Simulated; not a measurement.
DFT, PBE, plane waves, the program's default PAW files: Li2O2, atoms displaced (from the phase in space group 194, mp-841) (Li4O4), 8 atoms. Basis and mesh were picked for this test and aren't claimed converged.

| Item | Result |
|---|---|
| cell | 3.10, 3.10, 7.57 Å; 90, 90, 120° |
| distance to the nearest atom | 1.56 to 2.07 Å |
| task | single point |
| k mesh | 8×8×4 |
| hamiltonian.xc | pbe |
| kind of files | paw |
| scf.occupations.method | fermi_dirac |
| scf.occupations.width | 0.05 eV |
| output.forces | true |
| binding of workers (--pin) | off |
| k-point pools (--kpoint-pools) | 1 |
| memory maximum (--max-ram) | 8GiB |
| accuracy | medium (default) |
| basis.precision | auto (default) |
| basis.xc_grid | 2 (default) |
| scf.mixing.algorithm | auto (default) |
| scf.mixing.preconditioner | auto (default) |
| scf.convergence.dr2_threshold | 1e-07 (default) |
| scf.lower_state_search | light (default) |
| k-points after symmetry | 132 |
| bands at the start | 26 |
| electrons | 36 |
| plane waves at Γ | 1249 |
| cutoff (eV) | 420 |
| FFT grid | 24×24×54 |
| symmetry operations | 1 |

One run each.

All on 4 threads. Base settings, kept where nothing else is said: scf.eigensolver.kind = auto (default), scf.eigensolver.mixed_precision = false (default), scf.eigensolver.cushion = auto (default), scf.eigensolver.full_accuracy = false (default), scf.algorithm = auto (default) (scf.eigensolver.max_subspace_factor, scf.eigensolver.real_solve not set). The settings tried:
- scf.eigensolver.full_accuracy = true
- scf.algorithm = direct_min
- scf.eigensolver.real_solve = false
- scf.eigensolver.kind = davidson, scf.eigensolver.mixed_precision = true
- scf.eigensolver.kind = davidson, scf.eigensolver.max_subspace_factor = 2
- scf.eigensolver.kind = davidson
- the base settings
- scf.eigensolver.kind = davidson, scf.eigensolver.cushion = true
- scf.eigensolver.mixed_precision = true
- scf.eigensolver.kind = davidson, scf.eigensolver.max_subspace_factor = 6
- scf.algorithm = density_mixing

Q: Which settings need the fewest applications of H to a band, which the most, and do any fail to converge?

A: Fewest applications of H to a band, with those close behind: scf.eigensolver.real_solve = false (47215); the base settings (47283); scf.algorithm = density_mixing (47283). Most among those that reach the base run's result: scf.algorithm = direct_min (138293). All converged.

| setting | applications of H to a band | SCF iterations (all cycles of the run, searches included) | end |
|---|---|---|---|
| scf.eigensolver.real_solve = false | 47215 | 6 | converged |
| the base settings | 47283 | 6 | converged |
| scf.algorithm = density_mixing | 47283 | 6 | converged |
| scf.eigensolver.kind = davidson, scf.eigensolver.max_subspace_factor = 6 | 60809 | 6 | converged |
| scf.eigensolver.kind = davidson | 62180 | 6 | converged |
| scf.eigensolver.kind = davidson, scf.eigensolver.max_subspace_factor = 2 | 67729 | 6 | converged |
| scf.eigensolver.kind = davidson, scf.eigensolver.mixed_precision = true | 71463 | 6 | converged |
| scf.eigensolver.mixed_precision = true | 71463 | 6 | converged |
| scf.eigensolver.kind = davidson, scf.eigensolver.cushion = true | 72220 | 6 | converged |
| scf.eigensolver.full_accuracy = true | 90493 | 6 | converged |
| scf.algorithm = direct_min | 138293 | 5 | converged |

An iteration's cost differs between solvers, so these counts don't give the time.

Keys are those of the program.
